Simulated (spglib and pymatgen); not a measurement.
Space group P6₃/mmc (No. 194); a = 3.416 Å, b = 3.416 Å, c = 17.257 Å, α = 90.00°, β = 90.00°, γ = 120.00°

```
atom  site  symmetry       x       y       z
----  ----  --------  ------  ------  ------
Dy      2a      -3m.  0.0000  0.0000  0.0000
Al      4f       3m.  0.3333  0.6667  0.1341
Al      2d      -6m2  0.6667  0.3333  0.2500
C       4f       3m.  0.6667  0.3333  0.0934
C       2c      -6m2  0.3333  0.6667  0.2500
```

Generate every atomic position in the conventional cell.

14 atoms, in fractional coordinates:

```tsv
atom	x	y	z
Dy	0.0000	0.0000	0.0000
Dy	0.0000	0.0000	0.5000
Al	0.3333	0.6667	0.1341
Al	0.3333	0.6667	0.3659
Al	0.6667	0.3333	0.6341
Al	0.6667	0.3333	0.8659
Al	0.3333	0.6667	0.7500
Al	0.6667	0.3333	0.2500
C	0.3333	0.6667	0.5934
C	0.3333	0.6667	0.9066
C	0.6667	0.3333	0.0934
C	0.6667	0.3333	0.4066
C	0.3333	0.6667	0.2500
C	0.6667	0.3333	0.7500
```

Coordinates from mp-1104803 of the Materials Project (computed, not measured). Worked out with spglib and pymatgen to 0.01 Å.
